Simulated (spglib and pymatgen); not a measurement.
## BaLi(BS2)3 in Cc

Space group Cc (No. 9); a = 15.306 Å, b = 8.928 Å, c = 8.430 Å, α = γ = 90.00°, β = 117.79°

| atom | site | symmetry | x | y | z |
|---|---|---|---|---|---|
| Ba | 4a | 1 | 0.2408 | 0.3780 | 0.4750 |
| Li | 4a | 1 | 0.3987 | 0.1024 | 0.9311 |
| B | 4a | 1 | 0.2005 | 0.0433 | 0.0469 |
| B | 4a | 1 | 0.4818 | 0.4977 | 0.4494 |
| B | 4a | 1 | 0.0706 | 0.3155 | 0.0230 |
| S | 4a | 1 | 0.0712 | 0.5079 | 0.0804 |
| S | 4a | 1 | 0.4583 | 0.2965 | 0.4399 |
| S | 4a | 1 | 0.1001 | 0.0867 | 0.5058 |
| S | 4a | 1 | 0.1920 | 0.2473 | 0.0614 |
| S | 4a | 1 | 0.3153 | 0.0368 | 0.5853 |
| S | 4a | 1 | 0.3780 | 0.6155 | 0.4052 |

Task: Decompose the zone-centre vibrations into irreducible representations and say which are IR or Raman active.

Result: Point group m, 22 atoms in the primitive cell, 66 modes. Γ = 33A' + 33A''. Acoustic: 2A' + A''. IR active: 31A' + 32A''. Raman active: 31A' + 32A''. Silent: none. (Labels as in phonopy's character tables, standard setting.)

The structure is the DFT-relaxed one (GGA, GGA+U or r2SCAN) of Materials Project entry mp-557892. Analysis: spglib and pymatgen, 0.01 Å.
